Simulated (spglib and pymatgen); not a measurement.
A powder of SrGaGe is hexagonal.

Simulated powder pattern, Cu Kα, λ = 1.54184 Å (kinematic, ideal powder, no thermal factors, no anomalous dispersion; the 18 strongest lines at most, above 1 %, up to 2θ = 90°):

```csv
2θ (°),I/Imax (%)
18.64,5.7
28.00,4.1
30.69,100
33.85,4.4
37.80,15
41.25,7.3
42.50,46
46.78,3.0
49.69,3.4
53.33,21
58.17,24
58.95,5.3
63.87,6.7
70.46,18
77.78,7.5
79.77,3.5
79.93,3.0
89.89,7.3
```

Assign Miller indices and find the cell.

Centring P, a = 4.254 Å, b = 4.254 Å, c = 19.042 Å, α = 90.00°, β = 90.00°, γ = 120.00°. Lines: 18.64° (0004), 28.00° (1 0 -1 3), 30.69° (1 0 -1 4), 33.85° (1 0 -1 5), 37.80° (0008), 41.25° (1 0 -1 7), 42.50° (1 1 -2 0), 46.78° (1 1 -2 4), 49.69° (1 0 -1 9), 53.33° (2 0 -2 4), 58.17° (1 1 -2 8), 58.95° (1 0 -1 11), 63.87° (1 0 -1 12), 70.46° (2 1 -3 4), 77.78° (3 0 -3 0), 79.77° (2 0 -2 12), 79.93° (1 0 -1 15), 89.89° (3 0 -3 8). The structure behind the pattern has space group P6₃/mmc (No. 194); the lines alone need not fix it.

The structure is the DFT-relaxed one (GGA, GGA+U or r2SCAN) of Materials Project entry mp-1102705. By spglib and pymatgen, symprec 0.01 Å.
